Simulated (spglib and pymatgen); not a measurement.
# Gd₃(CuGe)₄ in Immm

Space group Immm (No. 71); a = 4.226 Å, b = 6.638 Å, c = 13.970 Å, α = β = γ = 90.00°

| atom | site | symmetry | x | y | z |
|---|---|---|---|---|---|
| Gd | 4i | mm2 | 0.0000 | 0.0000 | 0.1315 |
| Gd | 2d | mmm | 0.0000 | 0.5000 | 0.0000 |
| Cu | 8l | m.. | 0.0000 | 0.1879 | 0.3316 |
| Ge | 4h | m2m | 0.5000 | 0.1904 | 0.0000 |
| Ge | 4j | mm2 | 0.0000 | 0.5000 | 0.2167 |

Do the factor-group analysis of the Γ-point phonons.

Point group mmm, 11 atoms in the primitive cell, 33 modes. Γ = 5Ag + 2B1g + 3B2g + 5B3g + Au + 6B1u + 6B2u + 5B3u. Acoustic: B1u + B2u + B3u. IR active: 5B1u + 5B2u + 4B3u. Raman active: 5Ag + 2B1g + 3B2g + 5B3g. Silent: Au. (Labels as in phonopy's character tables, standard setting.)

The structure is the DFT-relaxed one (GGA, GGA+U or r2SCAN) of Materials Project entry mp-621619. Analysis: spglib and pymatgen, 0.01 Å.
